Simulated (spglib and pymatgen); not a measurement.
## EuPt₂ structure problem

A powder of EuPt₂ is cubic.

Simulated powder pattern, Mo Kα, λ = 0.71073 Å (kinematic, ideal powder, no thermal factors, no anomalous dispersion; the 18 strongest lines at most, above 1 %, up to 2θ = 45°):

```json
[
 {"2θ (°)": "9.11", "I/Imax (%)": "13"},
 {"2θ (°)": "14.90", "I/Imax (%)": "19"},
 {"2θ (°)": "17.49", "I/Imax (%)": "100"},
 {"2θ (°)": "18.27", "I/Imax (%)": "49"},
 {"2θ (°)": "21.13", "I/Imax (%)": "9.4"},
 {"2θ (°)": "23.05", "I/Imax (%)": "4.1"},
 {"2θ (°)": "25.95", "I/Imax (%)": "8.4"},
 {"2θ (°)": "27.56", "I/Imax (%)": "38"},
 {"2θ (°)": "30.06", "I/Imax (%)": "35"},
 {"2θ (°)": "31.47", "I/Imax (%)": "3.4"},
 {"2θ (°)": "33.70", "I/Imax (%)": "3.7"},
 {"2θ (°)": "34.98", "I/Imax (%)": "14"},
 {"2θ (°)": "35.40", "I/Imax (%)": "22"},
 {"2θ (°)": "37.03", "I/Imax (%)": "2.5"},
 {"2θ (°)": "38.21", "I/Imax (%)": "1.9"},
 {"2θ (°)": "40.12", "I/Imax (%)": "4.2"},
 {"2θ (°)": "41.23", "I/Imax (%)": "24"},
 {"2θ (°)": "43.02", "I/Imax (%)": "5.6"}
]
```

Assign Miller indices and find the cell.

With 1/d² = (h² + k² + l²)/a², the values of sin²θ stand in the ratios 3 : 8 : 11 : 12 : 16 : 19 : 24 : 27 : 32 : 35 : 40 : 43 : 44 : 48 : 51 : 56 : 59 : 64. Centring F, a = b = c = 7.753 Å, α = β = γ = 90.00°. Lines: 9.11° (111), 14.90° (220), 17.49° (311), 18.27° (222), 21.13° (400), 23.05° (331), 25.95° (422), 27.56° (511)+(333), 30.06° (440), 31.47° (531), 33.70° (620), 34.98° (533), 35.40° (622), 37.03° (444), 38.21° (711)+(551), 40.12° (642), 41.23° (731)+(553), 43.02° (800). The structure behind the pattern has space group Fd-3m, origin choice 1 (No. 227); the lines alone need not fix it.

The structure is the DFT-relaxed one (GGA, GGA+U or r2SCAN) of Materials Project entry mp-22797. (spglib and pymatgen; tolerance 0.01 Å.)
